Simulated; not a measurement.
# Preparing SrTl2P4O12 (I-4) as a host crystal, part 4 of 4

Before any defect goes in: SrTl2P4O12 (I-4) at rest, and how it screens a charge.

Plane-wave PAW DFT, PBEsol; relaxation of the host's cell and atoms; PAW set soft_1 (the session's first sound run).

So far. Step 3 (Dielectric tensors of the host): The principal values of the electronic dielectric tensor are 2.99, 2.99 and 3.11. The principal values of the static dielectric tensor are 9.85, 12.43 and 12.43.

## (7) Defect free supercell relaxed from displaced atoms

This step: plane-wave PAW DFT, PBEsol; relaxation of the defect-free supercell from random displacements, a test of the host's stability; PAW set soft_1.

The input, pristine.rattled/input.yaml:

```yaml
crystal:
  lattice:
    - [0.0, 7.5869931969, 10.1771340507]
    - [7.5869931969, 0.0, 10.1771340507]
    - [7.5869931969, 7.5869931969, 0.0]
  atoms:
    - { symbol: Sr, position: [0.0, 0.0, 0.0] }
    - { symbol: Sr, position: [0.25, 0.25, 0.25] }
    - { symbol: Sr, position: [0.5, 0.5, 0.5] }
    - { symbol: Sr, position: [0.75, 0.75, 0.75] }
    - { symbol: Tl, position: [0.2089769775, 0.7089769775, 0.2910230225] }
    - { symbol: Tl, position: [0.4589769775, 0.9589769775, 0.5410230225] }
    - { symbol: Tl, position: [0.7089769775, 0.2089769775, 0.7910230225] }
    - { symbol: Tl, position: [0.9589769775, 0.4589769775, 0.0410230225] }
    - { symbol: Tl, position: [0.0410230225, 0.5410230225, 0.4589769775] }
    - { symbol: Tl, position: [0.2910230225, 0.7910230225, 0.7089769775] }
    - { symbol: Tl, position: [0.5410230225, 0.0410230225, 0.9589769775] }
    - { symbol: Tl, position: [0.7910230225, 0.2910230225, 0.2089769775] }
    - { symbol: P, position: [0.1383499463, 0.5804403037, 0.704738563] }
    - { symbol: P, position: [0.3883499463, 0.8304403037, 0.954738563] }
    - { symbol: P, position: [0.6383499463, 0.0804403037, 0.204738563] }
    - { symbol: P, position: [0.8883499463, 0.3304403037, 0.454738563] }
    - { symbol: P, position: [0.0804403037, 0.6383499463, 0.076471187] }
    - { symbol: P, position: [0.3304403037, 0.8883499463, 0.326471187] }
    - { symbol: P, position: [0.5804403037, 0.1383499463, 0.576471187] }
    - { symbol: P, position: [0.8304403037, 0.3883499463, 0.826471187] }
    - { symbol: P, position: [0.204738563, 0.076471187, 0.0804403037] }
    - { symbol: P, position: [0.454738563, 0.326471187, 0.3304403037] }
    - { symbol: P, position: [0.704738563, 0.576471187, 0.5804403037] }
    - { symbol: P, position: [0.954738563, 0.826471187, 0.8304403037] }
    - { symbol: P, position: [0.076471187, 0.204738563, 0.6383499463] }
    - { symbol: P, position: [0.326471187, 0.454738563, 0.8883499463] }
    - { symbol: P, position: [0.576471187, 0.704738563, 0.1383499463] }
    - { symbol: P, position: [0.826471187, 0.954738563, 0.3883499463] }
    - { symbol: O, position: [0.0889327593, 0.7290565786, 0.7203556872] }
    - { symbol: O, position: [0.3389327593, 0.9790565786, 0.9703556872] }
    - { symbol: O, position: [0.5889327593, 0.2290565786, 0.2203556872] }
    - { symbol: O, position: [0.8389327593, 0.4790565786, 0.4703556872] }
    - { symbol: O, position: [0.2290565786, 0.5889327593, 0.961654975] }
    - { symbol: O, position: [0.4790565786, 0.8389327593, 0.211654975] }
    - { symbol: O, position: [0.7290565786, 0.0889327593, 0.461654975] }
    - { symbol: O, position: [0.9790565786, 0.3389327593, 0.711654975] }
    - { symbol: O, position: [0.2203556872, 0.961654975, 0.2290565786] }
    - { symbol: O, position: [0.4703556872, 0.211654975, 0.4790565786] }
    - { symbol: O, position: [0.7203556872, 0.461654975, 0.7290565786] }
    - { symbol: O, position: [0.9703556872, 0.711654975, 0.9790565786] }
    - { symbol: O, position: [0.211654975, 0.4703556872, 0.8389327593] }
    - { symbol: O, position: [0.461654975, 0.7203556872, 0.0889327593] }
    - { symbol: O, position: [0.711654975, 0.9703556872, 0.3389327593] }
    - { symbol: O, position: [0.961654975, 0.2203556872, 0.5889327593] }
    - { symbol: O, position: [0.2462337014, 0.5504754285, 0.5702093938] }
    - { symbol: O, position: [0.4962337014, 0.8004754285, 0.8202093938] }
    - { symbol: O, position: [0.7462337014, 0.0504754285, 0.0702093938] }
    - { symbol: O, position: [0.9962337014, 0.3004754285, 0.3202093938] }
    - { symbol: O, position: [0.0504754285, 0.7462337014, 0.1330814763] }
    - { symbol: O, position: [0.3004754285, 0.9962337014, 0.3830814763] }
    - { symbol: O, position: [0.5504754285, 0.2462337014, 0.6330814763] }
    - { symbol: O, position: [0.8004754285, 0.4962337014, 0.8830814763] }
    - { symbol: O, position: [0.0702093938, 0.1330814763, 0.0504754285] }
    - { symbol: O, position: [0.3202093938, 0.3830814763, 0.3004754285] }
    - { symbol: O, position: [0.5702093938, 0.6330814763, 0.5504754285] }
    - { symbol: O, position: [0.8202093938, 0.8830814763, 0.8004754285] }
    - { symbol: O, position: [0.1330814763, 0.0702093938, 0.7462337014] }
    - { symbol: O, position: [0.3830814763, 0.3202093938, 0.9962337014] }
    - { symbol: O, position: [0.6330814763, 0.5702093938, 0.2462337014] }
    - { symbol: O, position: [0.8830814763, 0.8202093938, 0.4962337014] }
    - { symbol: O, position: [0.0128748113, 0.5784841126, 0.7348372144] }
    - { symbol: O, position: [0.2628748113, 0.8284841126, 0.9848372144] }
    - { symbol: O, position: [0.5128748113, 0.0784841126, 0.2348372144] }
    - { symbol: O, position: [0.7628748113, 0.3284841126, 0.4848372144] }
    - { symbol: O, position: [0.0784841126, 0.5128748113, 0.1738038617] }
    - { symbol: O, position: [0.3284841126, 0.7628748113, 0.4238038617] }
    - { symbol: O, position: [0.5784841126, 0.0128748113, 0.6738038617] }
    - { symbol: O, position: [0.8284841126, 0.2628748113, 0.9238038617] }
    - { symbol: O, position: [0.2348372144, 0.1738038617, 0.0784841126] }
    - { symbol: O, position: [0.4848372144, 0.4238038617, 0.3284841126] }
    - { symbol: O, position: [0.7348372144, 0.6738038617, 0.5784841126] }
    - { symbol: O, position: [0.9848372144, 0.9238038617, 0.8284841126] }
    - { symbol: O, position: [0.1738038617, 0.2348372144, 0.5128748113] }
    - { symbol: O, position: [0.4238038617, 0.4848372144, 0.7628748113] }
    - { symbol: O, position: [0.6738038617, 0.7348372144, 0.0128748113] }
    - { symbol: O, position: [0.9238038617, 0.9848372144, 0.2628748113] }
basis:
  ecutwfc: 420
  xc_grid: 2
hamiltonian:
  xc: pbesol
  pseudopotentials: { kind: paw, paw: { folder: soft_1 }, xc_functional: pbe }
kpoints:
  mp_grid: { grid: [1, 1, 1], shift: [0.25, 0.25, 0.25] }
scf:
  occupations: { method: fermi_dirac, width: 0.01 }
  max_iter: 80
output:
  forces: true
relax:
  f_tol: 0.01
  max_steps: 120
  random_displacement: { amplitude: 0.08, seed: 2640 }
checkpoint:
  write: "../pristine.rattled.run"
  compress: false
  write_wavefunctions: false
  write_every: 100000
```

Command:

```bash
dft run input.yaml --threads 4 --pin off --max-ram 7536MiB --backend cpu --events-out ev --progress --plain --runs-dir out
```

Numbers of over 12 decimals in the logs are rounded to 6 here.

Log:

```text
[...]
Crystal: 76 atoms, lattice volume = 1171.642 Å³
Basis set: ecut = 420 eV, 22907 PW (Γ), exchange–correlation on 180×180×144 points (8 copies of the dense FFT grid, shifted against one another)
Bands: 332, of which v1, the nominal top of the filled ones, is band 256 counted from 1 (255 counted from 0)
Symmetry: 1 space group operations
k-points: 1
[...]
SCF iter   1: F=—  HF=-143197.591036 eV  |F-HF|=—  |Δ(HF+E_count)|=         —  Δρ=8.11e-2  dr2=1.34e2  ethr=3.10e-3  ⟨swp⟩=8.0  Hψ=1787  notcnv=0  defer=56
[...]
SCF iter  12: F=-143151.074996 eV  HF=-143151.074996 eV  |F-HF|=6.36e-7  |Δ(HF+E_count)|=   5.88e-6  Δρ=6.99e-6  dr2=5.95e-7  ethr=4.88e-10  ⟨swp⟩=5.0  Hψ=1007  notcnv=0
SCF 1 converged in 12 iterations: F = -143151.074996 eV  dr2 = 5.95e-7
[...]
relax step   1: F+E_penalty+E_count = -143151.07499628 eV  Δ(F+E_penalty+E_count) = +0.000e0 eV  max|allowed force component| = 8.977e0 eV/Å  Δτ_max = 0.0000 Å  (12 SCF iters, dr2 threshold 2.50e-6 eV, accepted)
[...]
relax step   2: F+E_penalty+E_count = -143155.31738168 eV  Δ(F+E_penalty+E_count) = -4.242e0 eV  max|allowed force component| = 5.052e0 eV/Å  Δτ_max = 0.1961 Å  (7 SCF iters, dr2 threshold 1.00e-4 eV, accepted)
relax step   3: F+E_penalty+E_count = -143157.74605678 eV  Δ(F+E_penalty+E_count) = -2.429e0 eV  max|allowed force component| = 5.829e-1 eV/Å  Δτ_max = 0.2000 Å  (7 SCF iters, dr2 threshold 1.00e-4 eV, accepted)
relax step   4: F+E_penalty+E_count = -143157.97086262 eV  Δ(F+E_penalty+E_count) = -2.248e-1 eV  max|allowed force component| = 1.117e-1 eV/Å  Δτ_max = 0.2000 Å  (7 SCF iters, dr2 threshold 2.12e-5 eV, accepted)
relax step   5: F+E_penalty+E_count = -143158.01215630 eV  Δ(F+E_penalty+E_count) = -4.129e-2 eV  max|allowed force component| = 2.042e-2 eV/Å  Δτ_max = 0.1266 Å  (8 SCF iters, dr2 threshold 7.80e-7 eV, accepted)
SCF iter   1: F=—  HF=-143158.014485 eV  |F-HF|=—  |Δ(HF+E_count)|=         —  Δρ=8.50e-4  dr2=1.00e-2  ethr=2.80e-5  ⟨swp⟩=3.0  Hψ=650  notcnv=0  defer=72
[...]
SCF iter   7: F=-143158.013205 eV  HF=-143158.013205 eV  |F-HF|=3.49e-9  |Δ(HF+E_count)|=   2.10e-9  Δρ=2.11e-6  dr2=5.88e-8  ethr=1.95e-11  ⟨swp⟩=3.0  Hψ=1226  notcnv=0
SCF 6 converged in 7 iterations: F = -143158.013205 eV  dr2 = 5.88e-8
relax step   6: F+E_penalty+E_count = -143158.01320523 eV  Δ(F+E_penalty+E_count) = -1.049e-3 eV  max|allowed force component| = 5.018e-3 eV/Å  Δτ_max = 0.0159 Å  (7 SCF iters, accepted)
SCF converged after 7 iterations
Free energy (F): -143158.013205 eV
[...]
Internal energy: -143158.013205 eV  (E = F + TS)
E sigma→0 (E₀):  -143158.013205 eV
Fermi energy:    6.093302 eV
[...]
--- Forces (eV/Å), atoms counted from 1 ---
  atom   1  Sr    -0.00023850     0.00088744     0.00026140
  atom   2  Sr    -0.00068054     0.00148336     0.00088552
  atom   3  Sr     0.00040097     0.00062410     0.00017275
  atom   4  Sr    -0.00048988     0.00166974     0.00183819
  atom   5  Tl    -0.00033074    -0.00077842    -0.00377264
  atom   6  Tl    -0.00177558    -0.00042004    -0.00362955
  atom   7  Tl    -0.00268086    -0.00038437    -0.00377833
  atom   8  Tl    -0.00213616    -0.00188476    -0.00323373
  atom   9  Tl     0.00105838    -0.00047424     0.00351762
  atom  10  Tl    -0.00064573    -0.00184231     0.00281606
  atom  11  Tl     0.00026349     0.00011368     0.00211739
  atom  12  Tl     0.00041971     0.00175983     0.00151950
  atom  13  P      0.00305993     0.00000807     0.00076289
  atom  14  P      0.00056527     0.00142854     0.00094633
  atom  15  P      0.00011789     0.00036248     0.00177701
  atom  16  P      0.00173980     0.00096416     0.00055641
  atom  17  P     -0.00104960    -0.00081476    -0.00182713
  atom  18  P     -0.00157802    -0.00073265    -0.00105218
  atom  19  P     -0.00234355    -0.00237706     0.00053016
  atom  20  P     -0.00190728    -0.00152195    -0.00004952
  atom  21  P     -0.00235702    -0.00200669    -0.00110136
  atom  22  P     -0.00142475    -0.00221197    -0.00160741
  atom  23  P     -0.00193945    -0.00501784    -0.00155414
  atom  24  P     -0.00207449    -0.00186884    -0.00055525
  atom  25  P      0.00355121     0.00132229    -0.00302097
  atom  26  P      0.00357706     0.00187700    -0.00277246
  atom  27  P      0.00419873     0.00274793    -0.00214316
  atom  28  P      0.00319205     0.00308128    -0.00022002
  atom  29  O     -0.00139288     0.00028773    -0.00028022
  atom  30  O     -0.00040329    -0.00027242     0.00143779
  atom  31  O     -0.00005157    -0.00003710     0.00097089
  atom  32  O     -0.00032005     0.00156936     0.00067484
  atom  33  O     -0.00279360     0.00108487     0.00095072
  atom  34  O     -0.00175612     0.00086373     0.00057300
  atom  35  O     -0.00131391     0.00124133    -0.00034490
  atom  36  O     -0.00053513     0.00043434     0.00135476
  atom  37  O     -0.00044553     0.00110236     0.00209210
  atom  38  O     -0.00082507     0.00195157     0.00073661
  atom  39  O     -0.00140240     0.00196048     0.00002438
  atom  40  O     -0.00152727     0.00276409     0.00124955
[...]
atom  65  O     -0.00071939     0.00287284    -0.00396814
  atom  66  O      0.00091338     0.00071464    -0.00325584
  atom  67  O      0.00147153     0.00086841    -0.00383599
  atom  68  O     -0.00030002     0.00064082    -0.00280366
  atom  69  O      0.00199369    -0.00216242     0.00105339
  atom  70  O      0.00343855    -0.00096357     0.00161123
  atom  71  O      0.00251310    -0.00070060     0.00280792
  atom  72  O      0.00244523    -0.00112405     0.00062100
  atom  73  O     -0.00127282    -0.00186341     0.00184704
  atom  74  O     -0.00143827    -0.00144962     0.00302407
  atom  75  O     -0.00315980    -0.00209800     0.00245318
  atom  76  O     -0.00211621    -0.00011601     0.00103333
  max |Σ_I F_I| component: 3.09e-5 eV/Å
--- Relaxed structure (6 steps of the walk, 6 accepted, 0 SCFs on fresh bases) ---
  F+E_penalty+E_count = -143158.01320523 eV   max|allowed force component| = 5.018e-3 eV/Å
  atoms:
    - { symbol: Sr, position: [0.000760, -0.000761, -0.000805] }
    - { symbol: Sr, position: [0.250661, 0.249322, 0.249228] }
    - { symbol: Sr, position: [0.500794, 0.499237, 0.499178] }
    - { symbol: Sr, position: [0.750703, 0.749328, 0.749189] }
    - { symbol: Tl, position: [0.209296, 0.708700, 0.290920] }
    - { symbol: Tl, position: [0.459125, 0.958881, 0.540952] }
    - { symbol: Tl, position: [0.709087, 0.208934, 0.791051] }
    - { symbol: Tl, position: [0.959134, 0.458887, 0.041208] }
    - { symbol: Tl, position: [0.042099, 0.540401, 0.458002] }
    - { symbol: Tl, position: [0.292339, 0.790199, 0.708149] }
    - { symbol: Tl, position: [0.542138, 0.040457, 0.957864] }
    - { symbol: Tl, position: [0.792071, 0.290538, 0.207617] }
    - { symbol: P, position: [0.138991, 0.579740, 0.704056] }
    - { symbol: P, position: [0.389074, 0.829649, 0.954137] }
    - { symbol: P, position: [0.638955, 0.079724, 0.204104] }
    - { symbol: P, position: [0.889046, 0.329634, 0.454159] }
    - { symbol: P, position: [0.080807, 0.637908, 0.075674] }
    - { symbol: P, position: [0.330929, 0.887772, 0.325762] }
    - { symbol: P, position: [0.580894, 0.137850, 0.575697] }
    - { symbol: P, position: [0.830970, 0.387783, 0.825792] }
    - { symbol: P, position: [0.205423, 0.075770, 0.079728] }
    - { symbol: P, position: [0.455379, 0.325870, 0.329644] }
    - { symbol: P, position: [0.705458, 0.575766, 0.579741] }
    - { symbol: P, position: [0.955414, 0.825906, 0.829554] }
    - { symbol: P, position: [0.077077, 0.204232, 0.637594] }
    - { symbol: P, position: [0.326935, 0.454350, 0.887550] }
    - { symbol: P, position: [0.577104, 0.704355, 0.137536] }
    - { symbol: P, position: [0.826980, 0.954397, 0.387476] }
    - { symbol: O, position: [0.089678, 0.728320, 0.719651] }
    - { symbol: O, position: [0.339668, 0.978245, 0.969757] }
    - { symbol: O, position: [0.589586, 0.228325, 0.219690] }
    - { symbol: O, position: [0.839660, 0.478235, 0.469774] }
    - { symbol: O, position: [0.229365, 0.588578, 0.960853] }
    - { symbol: O, position: [0.479445, 0.838562, 0.210873] }
    - { symbol: O, position: [0.729388, 0.088613, 0.460795] }
    - { symbol: O, position: [0.979496, 0.338440, 0.710926] }
    - { symbol: O, position: [0.220808, 0.961015, 0.228374] }
    - { symbol: O, position: [0.470735, 0.211173, 0.478318] }
    - { symbol: O, position: [0.720831, 0.461063, 0.728417] }
    - { symbol: O, position: [0.970703, 0.711220, 0.978251] }
    - { symbol: O, position: [0.212213, 0.469659, 0.838332] }
    - { symbol: O, position: [0.462472, 0.719543, 0.088291] }
    - { symbol: O, position: [0.712270, 0.969637, 0.338300] }
    - { symbol: O, position: [0.962356, 0.219530, 0.588373] }
    - { symbol: O, position: [0.246937, 0.549690, 0.569562] }
    - { symbol: O, position: [0.496904, 0.799735, 0.819553] }
    - { symbol: O, position: [0.746835, 0.049780, 0.069555] }
    - { symbol: O, position: [0.996947, 0.299701, 0.319620] }
    - { symbol: O, position: [0.050765, 0.745727, 0.132436] }
    - { symbol: O, position: [0.300805, 0.995636, 0.382527] }
    - { symbol: O, position: [0.550822, 0.245683, 0.632468] }
    - { symbol: O, position: [0.800930, 0.495642, 0.882494] }
    - { symbol: O, position: [0.070942, 0.132509, 0.049528] }
    - { symbol: O, position: [0.320859, 0.382639, 0.299500] }
    - { symbol: O, position: [0.570937, 0.632510, 0.549618] }
    - { symbol: O, position: [0.820933, 0.882658, 0.799345] }
    - { symbol: O, position: [0.134064, 0.069685, 0.745396] }
    - { symbol: O, position: [0.383886, 0.319812, 0.995367] }
    - { symbol: O, position: [0.634157, 0.569787, 0.245307] }
    - { symbol: O, position: [0.883999, 0.819841, 0.495257] }
    - { symbol: O, position: [0.013471, 0.577881, 0.734129] }
    - { symbol: O, position: [0.263622, 0.827633, 0.984328] }
    - { symbol: O, position: [0.513467, 0.077783, 0.234254] }
    - { symbol: O, position: [0.763567, 0.327700, 0.484264] }
    - { symbol: O, position: [0.078935, 0.512319, 0.172834] }
    - { symbol: O, position: [0.329187, 0.762111, 0.422884] }
    - { symbol: O, position: [0.579086, 0.012225, 0.672828] }
    - { symbol: O, position: [0.829090, 0.262211, 0.923010] }
    - { symbol: O, position: [0.235666, 0.172909, 0.077927] }
    - { symbol: O, position: [0.485653, 0.423020, 0.327757] }
    - { symbol: O, position: [0.735707, 0.672922, 0.577875] }
    - { symbol: O, position: [0.985665, 0.923038, 0.827753] }
    - { symbol: O, position: [0.174134, 0.234624, 0.511987] }
    - { symbol: O, position: [0.424023, 0.484697, 0.761949] }
    - { symbol: O, position: [0.674115, 0.734817, 0.011931] }
    - { symbol: O, position: [0.923972, 0.984851, 0.261835] }
```

The job ended after 2.1 min (4 threads of Arm Neoverse V1, shared host; peak memory 2.3 GiB).

The steps of the relaxation:

```
step  energy less that of the first step (eV)  largest force component (eV/Å)
   1                                   0.0000                          8.9766
   2                                  -4.2424                          5.0518
   3                                  -6.6711                          0.5829
   4                                  -6.8959                          0.1117
   5                                  -6.9372                          0.0204
   6                                  -6.9382                          0.0050
```

The atoms that moved most (Å, from the sites as typed, ahead of the random displacement, the mean shift of all atoms taken out):

```
atom      dx      dy     dz  length
 Tl8   0.011   0.003  0.000   0.011
 Tl7   0.010   0.002  0.000   0.010
 Tl6   0.009   0.001  0.000   0.009
 Tl5   0.007   0.003  0.000   0.007
Tl10  -0.003   0.005  0.005   0.007
Tl12  -0.004  -0.001  0.005   0.007
 O59   0.000   0.002  0.006   0.007
 O76   0.002  -0.006  0.001   0.006
```

The relaxation ends 91 meV an atom lower than the displaced start, with a largest force component of 0.0050 eV/Å.

## (8) What came out

```json
{"primitive cell vectors, lengths": "7.394, 7.394, 7.394 Å", "electronic dielectric constant": "principal values (2.99, 2.99, 3.11)", "static dielectric constant": "principal values (9.85, 12.43, 12.43)", "gap on the k-mesh of the response run (PBEsol)": "4.36 eV", "supercell relaxed in its symmetry less the displaced and relaxed one": "0.000 eV", "energy an atom at one point at (¼, ¼, ¼) less that on the dense mesh": "0.000 eV"}
```

Step 6: From the first step to the last the energy fell by 0.000 eV, and the largest move was 0.006 Å (Tl11 and 3 other atoms alike). Step 7: The energy fell by 6.938 eV from the randomly displaced start; against the sites as typed, Tl8 ends farthest off, by 0.01 Å, once the mean shift is taken out. The displaced cell ends within 0.01 eV of the symmetric one relaxed in its symmetry, so no lower structure shows in this supercell. The k-mesh can miss the band edges, so this gap is an upper bound at this level. All at zero temperature.

[Logs are printed without paths, hosts, clocks, repeated set-up lines and the standing remarks that a program may print on its own settings, such as how far it seeks lower states.]

[Hosts, paths, dates, database ids (printed as entryN), source tags and the programs' standing remarks are cut or masked in the printed files.]

[Runs of the host that timed out are not shown.]

[For some hosts the program warned that the k-mesh of the response run may be too coarse for force constants and the static dielectric constant; such warnings are not always shown.]
